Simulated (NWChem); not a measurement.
Molecule: C2H7InO; SMILES CC[O][InH2]

```xyz
11

In    -0.0513     0.8939     0.0000
H     -1.7715     0.8581    -0.0028
H      1.1003     2.1648     0.0020
O      0.9565    -0.8379     0.0006
C      0.5492    -2.1664    -0.0009
C     -0.9504    -2.3972     0.0006
H      0.9840    -2.6772    -0.8849
H      0.9861    -2.6795     0.8807
H     -1.4263    -1.9534    -0.8901
H     -1.1821    -3.4742     0.0004
H     -1.4243    -1.9540     0.8926
```
Atoms are numbered in this order, from 1.

Program: NWChem. Medium grid unless said otherwise, to which SCAN and Minnesota functionals are sensitive. All runs use the structure optimised with PBE0/def2-SVP. Not confirmed as a minimum by frequencies. def2 effective core potentials on In; no spin-orbit coupling. B3LYP is NWChem's, with the RPA form of VWN correlation. Total energies of different functionals are on different scales.

```
level                  energy (Ha)  highest occupied level (eV)  orbital gap (eV)  dipole (D)
---------------------  -----------  ---------------------------  ----------------  ----------
PBE/def2-SVP             -345.4369                        -5.69              3.60        1.26
B3LYP/def2-SVP           -345.7064                        -6.83              5.16        1.45
PBE0/def2-SVP            -345.4536                        -7.05              5.64        1.52
Hartree-Fock/def2-SVP    -343.7354                       -10.74             11.76        1.95
PW6B95/def2-SVP          -345.9266                        -7.18              5.76        1.52
r2SCAN/def2-SVP          -345.6138                        -5.93              4.08        1.40
```
